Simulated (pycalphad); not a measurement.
**Effect of Al content in Zn-Al**

All values are pycalphad results on the COST 507 light-alloy database (1999) (1 atm), not direct measurements. These are 1990s assessments: newer ones move some temperatures and phases. Phase fractions are per mole of atoms.

### Question
One of these alloys has its liquidus at 745 K, its solidus at 658 K, and holds hcp (Zn) 0.65, fcc 0.35 at 410 K. Which?
A) Zn-79.53Al (wt.%)
B) Zn-17.47Al (wt.%)
C) Zn-25.39Al (wt.%)
D) Zn-10.75Al (wt.%)

### Answer
B, Zn-17.47Al (wt.%). The others: Zn-10.75Al (wt.%), liquidus 706, solidus 654; Zn-25.39Al (wt.%), liquidus 776, solidus 690; Zn-79.53Al (wt.%), liquidus 898, solidus 853
